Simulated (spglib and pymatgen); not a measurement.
## LiEuGe₂ in Pnma

```cif
data_Eu4Ge8Li4
_chemical_formula_sum 'Li4 Eu4 Ge8'
_space_group_name_H-M_alt 'Pnma'
_space_group_IT_number 62
_space_group_name_Hall '-P 2ac 2n'
_cell_length_a 8.03619
_cell_length_b 3.96056
_cell_length_c 10.85274
_cell_angle_alpha 90.000
_cell_angle_beta 90.000
_cell_angle_gamma 90.000
loop_
_space_group_symop_operation_xyz
  'x, y, z'
  '-x, -y, -z'
  '-x+1/2, -y, z+1/2'
  'x+1/2, y, -z+1/2'
  'x+1/2, -y+1/2, -z+1/2'
  '-x+1/2, y+1/2, z+1/2'
  '-x, y+1/2, -z'
  'x, -y+1/2, z'
loop_
_atom_site_label
_atom_site_type_symbol
_atom_site_symmetry_multiplicity
_atom_site_Wyckoff_symbol
_atom_site_fract_x
_atom_site_fract_y
_atom_site_fract_z
_atom_site_occupancy
Li1 Li 4 c 0.49262 0.25000 0.11066 1
Eu1 Eu 4 c 0.13514 0.25000 0.86579 1
Ge1 Ge 4 c 0.22598 0.25000 0.56621 1
Ge2 Ge 4 c 0.16243 0.25000 0.17934 1
```

Decompose the zone-centre vibrations into irreducible representations and say which are IR or Raman active.

Point group mmm, 16 atoms in the primitive cell, 48 modes. Γ = 8Ag + 4B1g + 8B2g + 4B3g + 4Au + 8B1u + 4B2u + 8B3u. Acoustic: B1u + B2u + B3u. IR active: 7B1u + 3B2u + 7B3u. Raman active: 8Ag + 4B1g + 8B2g + 4B3g. Silent: 4Au. (Labels as in phonopy's character tables, standard setting.)

Coordinates from mp-1106100 of the Materials Project (computed, not measured). By spglib and pymatgen, symprec 0.01 Å.
